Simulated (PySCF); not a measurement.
Gas-phase reaction: 4 SiH₃ + 3 C₄H₈ (isobutene) = 4 (CH₃)₃Si

Computed with PySCF (xtb for GFN2) and rigid-rotor harmonic-oscillator thermochemistry at 1 bar. † marks an energy on the PBE0/def2-TZVP geometry and frequencies; other levels use their own. 6-31G* has spherical d functions here. Open shells (unrestricted): SiH₃ (multiplicity 2), (CH₃)₃Si (multiplicity 2); the rest are closed-shell singlets. GFN2 has no spin-polarisation term. B3LYP is the form with VWN-RPA correlation. (CH₃)₃Si: computed as isolated molecules; such fragments, hydroxides, amides, oligomers or adducts are transient or little studied in the gas.

r2SCAN/def2-TZVP† gives ΔH°(298 K) = -662 kJ.

Q: What do B3LYP/6-31G*, GFN2-xTB, LDA/def2-TZVP† give?

A: B3LYP/6-31G*: -533 kJ; GFN2-xTB: 1 kJ; LDA/def2-TZVP†: -710 kJ. For scale, ΔH°(298 K) is -662 kJ at this level, -639 kJ at ωB97M-V/def2-TZVP†, and runs from -710 to 1 kJ over the 19 levels computed.
